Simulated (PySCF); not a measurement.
Gas-phase reaction: GaCl3 + HCl = GaHCl2 + 2 Cl

Computed with PySCF and rigid-rotor harmonic-oscillator thermochemistry at 1 bar. † marks an energy on the PBE0/def2-TZVP geometry and frequencies; other levels use their own. MP2 freezes the core. 6-31G* has spherical d functions here. Open shells (unrestricted): Cl (multiplicity 2, electronic degeneracy 6); the rest are closed-shell singlets. Spin-orbit splitting is ignored; it lowers the true energy and changes the entropy of Cl. B3LYP is the form with VWN-RPA correlation. Ga: all electrons, no relativistic terms. GaHCl2: computed as isolated molecules; such fragments, hydroxides, amides, oligomers or adducts are transient or little studied in the gas. MP2 isn't extrapolated to the basis-set limit; its ΔH°(298 K) is 497.3 kJ in def2-SVP and 535.2 kJ in def2-TZVPP. The harmonic model lacks anharmonicity and excited electronic states, which grow with temperature; levels with a mode under 35 cm⁻¹ are left out.

| level | ΔE electronic, kJ | ΔH°(298 K), kJ | ΔS°(298 K), J/K | ΔG°(2000 K), kJ |
|---|---|---|---|---|
| B3LYP/6-31G* | 466 | 463 | 124 | 207 |
| M06-2X/def2-TZVP† | 528 | 525 | 124 | 268 |
| MP2/def2-SVP† | 500 | 497 | 124 | 241 |
| MP2/def2-TZVPP† | 538 | 535 | 124 | 279 |
| PBE0/def2-QZVP† | 518 | 514 | 124 | 258 |
| PBE0/def2-TZVP | 516 | 513 | 124 | 257 |
| ωB97M-V/def2-TZVP† | 522 | 519 | 124 | 263 |
ΔH° is lowest at B3LYP/6-31G* and highest at MP2/def2-TZVPP†. No reference value is set beside these.
